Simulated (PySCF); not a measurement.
Gas-phase reaction: H2SiO + C2H5OH + Si(OH)4 ⇌ 2 CH3Si(OH)3

Computed with PySCF and rigid-rotor harmonic-oscillator thermochemistry at 1 bar. † marks an energy on the PBE0/def2-TZVP geometry and frequencies. All species are closed-shell singlets. H2SiO, CH3Si(OH)3: computed as isolated molecules; such fragments, hydroxides, amides, oligomers or adducts are transient or little studied in the gas.

HF/def2-TZVP† gives ΔH°(298 K) = -433 kJ.

### Question
What do M06-2X/def2-TZVP†, PBE0/def2-SVP†, PBE/def2-TZVP† give?

### Answer
M06-2X/def2-TZVP†: -450 kJ; PBE0/def2-SVP†: -420 kJ; PBE/def2-TZVP†: -404 kJ. For scale, ΔH°(298 K) is -433 kJ at this level, -441 kJ at ωB97M-V/def2-TZVP†, and runs from -450 to -96 kJ over the 19 levels computed.
